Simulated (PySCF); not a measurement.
Gas-phase reaction: Sb(CH3)3 + 4 C3H4 (propyne) = Sb + 5 C3H5 (allyl)

Energies from PySCF (xtb for GFN2), thermal terms from the rigid-rotor harmonic-oscillator model, ideal gas at 1 bar. † marks an energy on the PBE0/def2-TZVP geometry and frequencies; other levels use their own. MP2 freezes the core. Open shells (unrestricted): Sb (multiplicity 4), C3H5 (allyl) (multiplicity 2); the rest are closed-shell singlets. GFN2 has no spin-polarisation term. Sb: scalar-relativistic def2 core potential, no spin-orbit coupling. MP2 isn't extrapolated to the basis-set limit. Warning, spin contamination: C3H5 (allyl) (MP2/def2-TZVPP†).

MP2/def2-TZVPP† gives ΔH°(298 K) = 513 kJ.

Problem. What do GFN2-xTB, PBE0/def2-SVP†, PBE0/def2-TZVP give?

Solution. GFN2-xTB: 553 kJ; PBE0/def2-SVP†: 177 kJ; PBE0/def2-TZVP: 226 kJ. For scale, ΔH°(298 K) is 513 kJ at this level, 323 kJ at ωB97M-V/def2-TZVP†, and runs from -168 to 553 kJ over the 16 levels computed.
